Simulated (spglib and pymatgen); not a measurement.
Space group P2₁/m (No. 11); a = 6.522 Å, b = 3.709 Å, c = 6.546 Å, α = 90.00°, β = 119.00°, γ = 90.00°

```json
[
 {"atom": "Nd", "site": "2e", "symmetry": "m", "x": "0.6708", "y": "0.2500", "z": "0.3327"},
 {"atom": "H", "site": "2e", "symmetry": "m", "x": "0.2851", "y": "0.7500", "z": "0.1511"},
 {"atom": "H", "site": "2e", "symmetry": "m", "x": "0.1476", "y": "0.2500", "z": "0.2890"},
 {"atom": "H", "site": "2e", "symmetry": "m", "x": "0.1467", "y": "0.2500", "z": "0.8850"},
 {"atom": "O", "site": "2e", "symmetry": "m", "x": "0.4001", "y": "0.7500", "z": "0.3160"},
 {"atom": "O", "site": "2e", "symmetry": "m", "x": "0.0865", "y": "0.2500", "z": "0.3984"},
 {"atom": "O", "site": "2e", "symmetry": "m", "x": "0.3104", "y": "0.2500", "z": "0.9232"}
]
```

**Question.** Which reflections appear in the electron diffraction pattern down [1 -1 0]?

**Answer.** one of each Friedel pair, out to 0.71 1/Å (kinematic intensities, thin crystal, no double diffraction; above 0.5 % of the strongest):

```json
[
 {"hkl": "001", "g (1/Å)": "0.175", "d (Å)": "5.725", "I (%)": "78"},
 {"hkl": "110", "g (1/Å)": "0.322", "d (Å)": "3.110", "I (%)": "65"},
 {"hkl": "1 1 -1", "g (1/Å)": "0.323", "d (Å)": "3.098", "I (%)": "63"},
 {"hkl": "002", "g (1/Å)": "0.349", "d (Å)": "2.863", "I (%)": "33"},
 {"hkl": "111", "g (1/Å)": "0.404", "d (Å)": "2.472", "I (%)": "21"},
 {"hkl": "1 1 -2", "g (1/Å)": "0.408", "d (Å)": "2.454", "I (%)": "25"},
 {"hkl": "003", "g (1/Å)": "0.524", "d (Å)": "1.908", "I (%)": "100"},
 {"hkl": "112", "g (1/Å)": "0.534", "d (Å)": "1.874", "I (%)": "39"},
 {"hkl": "1 1 -3", "g (1/Å)": "0.538", "d (Å)": "1.860", "I (%)": "66"},
 {"hkl": "2 2 -1", "g (1/Å)": "0.620", "d (Å)": "1.612", "I (%)": "23"},
 {"hkl": "220", "g (1/Å)": "0.643", "d (Å)": "1.555", "I (%)": "15"},
 {"hkl": "2 2 -2", "g (1/Å)": "0.646", "d (Å)": "1.549", "I (%)": "11"},
 {"hkl": "113", "g (1/Å)": "0.683", "d (Å)": "1.463", "I (%)": "19"},
 {"hkl": "1 1 -4", "g (1/Å)": "0.688", "d (Å)": "1.454", "I (%)": "11"},
 {"hkl": "004", "g (1/Å)": "0.699", "d (Å)": "1.431", "I (%)": "23"},
 {"hkl": "221", "g (1/Å)": "0.710", "d (Å)": "1.409", "I (%)": "18"}
]
```

The structure is the DFT-relaxed one (GGA, GGA+U or r2SCAN) of Materials Project entry mp-625403. By spglib and pymatgen, symprec 0.01 Å.
